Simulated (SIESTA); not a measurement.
A relaxation of cell and atoms of ZnF2 (P4_2/mnm, 6 atoms in the cell) with SIESTA.

Method: SIESTA with GGA PBE, numerical atomic orbitals DZP, PseudoDojo PBE standard norm-conserving potentials (rewritten from UPF to PSML).

```xyz
6
Lattice="4.7693 0.0000 0.0000 0.0000 4.7693 0.0000 0.0000 0.0000 3.1771" Properties=species:S:1:pos:R:3 pbc="T T T"
Zn     2.3846     2.3846     1.5885
Zn     0.0000     0.0000     0.0000
F      3.3235     3.3235     0.0000
F      1.4458     1.4458     0.0000
F      3.8304     0.9389     1.5885
F      0.9389     3.8304     1.5885
```

Reference input (self-consistent single point, DFT, GGA PBE, numerical atomic orbitals DZP, PseudoDojo PBE standard norm-conserving potentials (rewritten from UPF to PSML)): XC.functional = GGA; XC.authors = PBE; potentials = PseudoDojo PBE standard; PAO.BasisSize = DZP; PAO.EnergyShift = 0.005 Ry; MeshCutoff = 350 Ry; kgrid.MonkhorstPack = 5 5 7; OccupationFunction = FD; ElectronicTemperature = 20 meV; MaxSCFIterations = 150; SCF.Mixer.Method = Pulay; SCF.Mixer.Weight = 0.25. This run's input differs from it in these lines:

```diff
@@ -45,2 +45,7 @@
 Diag.ParallelOverK           true
+MD.TypeOfRun                 CG
+MD.Steps                     40
+MD.MaxForceTol               0.02 eV/Ang
+MD.VariableCell              true
+MD.MaxStressTol              0.05 GPa
 WriteForces                  true
```

Log, with long lists cut:

```
        iscf     Eharris(eV)        E_KS(eV)     FreeEng(eV)     dDmax    Ef(eV) dHmax(eV)
   scf:    1   -14035.176690   -14047.479187   -14047.479686  1.424780 -1.276047 20.712706
   scf:    2   -14068.096814   -14059.335088   -14059.335088  0.507093 -2.283890  8.976824
   scf:    3   -14062.126927   -14061.247009   -14061.247009  0.303906 -3.820797  1.549836
   scf:    4   -14060.684419   -14061.069416   -14061.069416  0.203031 -5.560544  3.747470
   scf:    5   -14061.459122   -14061.287958   -14061.287958  0.102311 -4.714647  1.060106
   [... 2 lines left out ...]
   scf:    8   -14061.309876   -14061.309888   -14061.309888  0.001268 -4.425759  0.019474
   scf:    9   -14061.309900   -14061.309895   -14061.309895  0.000669 -4.421830  0.005060
   scf:   10   -14061.309896   -14061.309895   -14061.309895  0.000230 -4.420488  0.000031
   scf:   11   -14061.309895   -14061.309895   -14061.309895  0.000001 -4.420491  0.000024
SCF Convergence by DM+H criterion
max |DM_out - DM_in|         :     0.0000011138
max |H_out - H_in|      (eV) :     0.0000237993
SCF cycle converged after 11 iterations

Using DM_out to compute the final energy and forces

siesta: E_KS(eV) =           -14061.3099

siesta: E_KS - E_eggbox =    -14061.3099

siesta: Atomic forces (eV/Ang):
     1   -0.000000   -0.000000    0.000000
     2   -0.000000   -0.000000    0.000000
     3   -0.028717   -0.028717   -0.000000
     4    0.028717    0.028717   -0.000000
     5    0.028717   -0.028717   -0.000000
     6   -0.028717    0.028717   -0.000000
   Tot    0.000000    0.000000   -0.000000
   Max    0.028717
   Res    0.019145    sqrt( Sum f_i^2 / 3N )
   Max    0.028717    constrained

   [... lines left out ...]
siesta: Pressure (static):         -8.17000583  kBar
siesta: Pressure (total):         -8.17000583  kBar
No target stress found, assuming hydrostatic MD.TargetPressure.
Target stress (kBar)
outcell: Cell volume (Ang**3)        :     71.7174
        iscf     Eharris(eV)        E_KS(eV)     FreeEng(eV)     dDmax    Ef(eV) dHmax(eV)
siesta: Pressure (static):         -0.03595940  kBar
siesta: Pressure (total):         -0.03595940  kBar
outcell: Cell volume (Ang**3)        :     71.7174
siesta: FreeEng =    -14061.313164
   [... lines left out ...]
siesta:     0.000003   -0.000000   -0.000000
siesta:    -0.000000    0.000003   -0.000000
siesta:    -0.000000   -0.000000    0.000061

siesta: Cell volume =         71.717411 Ang**3

siesta: Pressure (static):
siesta:                Solid            Molecule  Units
siesta:          -0.00000024         -0.00000030  Ry/Bohr**3
siesta:          -0.00002244         -0.00002785  eV/Ang**3
siesta:          -0.03595940         -0.04461649  kBar
```

The run converged. 

Summary of the result:
| Item | Value |
|---|---|
| Free energy E − TS | -14061.3132 eV |
| Top of the valence band (on the code's own zero) | -6.33 eV |
| Gap on the k-point mesh | 4.22 eV |
| Pressure | 0.00 GPa |
| Final cell | a = b = 4.741 Å, c = 3.191 Å, α = β = γ = 90.00° |
| Final volume per atom | 11.95 Å³ |
| Relaxation steps | 9 |

The starting cell comes from a database of computed structures (which also holds hypothetical and non-ambient phases and stackings), without a prior relaxation at this level. Its lattice was rescaled by a random factor within 2.5 % of one. Values carry the incompleteness of an atom-centred basis.

Cost on one core of a shared machine: roughly 60 s.
